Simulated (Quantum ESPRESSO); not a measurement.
Field gradients of Ba$_{2}$ClF$_{3}$ from the PAW reconstruction of the field gradient on a scalar-relativistic PBE ground state (a modified build of Quantum ESPRESSO, JTH datasets). The input of pw.x:

```
&CONTROL
  calculation = 'scf'
  prefix = 'x'
  pseudo_dir = './pseudo'
  outdir = './out'
  tprnfor = .true.
/
&SYSTEM
  ibrav = 0
  nat = 6
  ntyp = 3
  ecutwfc = 50
  ecutrho = 200
  occupations = 'fixed'
  nbnd = 28
/
&ELECTRONS
  conv_thr = 1e-11
/
ATOMIC_SPECIES
Ba 137.327 Ba.GGA_PBE-JTH.UPF
Cl 35.450 Cl.GGA_PBE-JTH.UPF
F 18.998 F.GGA_PBE-JTH.UPF
CELL_PARAMETERS angstrom
    4.497660078988     0.000000000000     0.000000000000
   -2.248830039494     3.895087885991     0.000000000000
    0.000000000000     0.000000000000     7.500760000000
ATOMIC_POSITIONS crystal
Ba     0.666667000000     0.333333000000     0.201240000000
Ba     0.333333666667     0.666666333333     0.798760000000
Cl     0.000000333333    -0.000000333333     0.500000000000
F      0.000000333333    -0.000000333333     0.000000000000
F      0.666667000000     0.333333000000     0.835730000000
F      0.333333666667     0.666666333333     0.164270000000
K_POINTS automatic
6 6 3 0 0 0
```
Geometry: a computed entry of the Materials Project; it was not checked against measured cells. It is Ba2ClF3 in P-3m1; whether this form has been observed was not checked. Stability against distortions was not tested.

Vzz is the sum of three terms, each taken along its main axis: the smooth valence density, the ions (nucleus and frozen core) with the augmentation charges of all other spheres, and the all-electron minus smooth density in the atom's own sphere. The split hangs on the datasets.  Cores are frozen. Against all-electron runs on small test molecules, this scheme's |Vzz| missed by −3 to −9 % on Cl, −6 to +4 % (−29 % in KF) on F. Ba had no test against all-electron runs. Spin–orbit coupling is left out, a limit on Ba.

```json
[
 {"site": "Ba (atoms 1, 2)", "smooth valence density": "0.086", "ions and other spheres": "-0.074", "own sphere": "?", "Vzz (a.u.)": "?"},
 {"site": "Cl (atom 3)", "smooth valence density": "-0.164", "ions and other spheres": "0.162", "own sphere": "?", "Vzz (a.u.)": "?"},
 {"site": "F2 (atoms 5, 6)", "smooth valence density": "0.174", "ions and other spheres": "-0.167", "own sphere": "?", "Vzz (a.u.)": "?"}
]
```

Task: Complete the blanks.

Result: 
- Ba (atoms 1, 2), own sphere: 1.091
- Ba (atoms 1, 2), Vzz (a.u.): 1.104
- Cl (atom 3), own sphere: -0.028
- Cl (atom 3), Vzz (a.u.): -0.031
- F2 (atoms 5, 6), own sphere: 0.062
- F2 (atoms 5, 6), Vzz (a.u.): 0.069
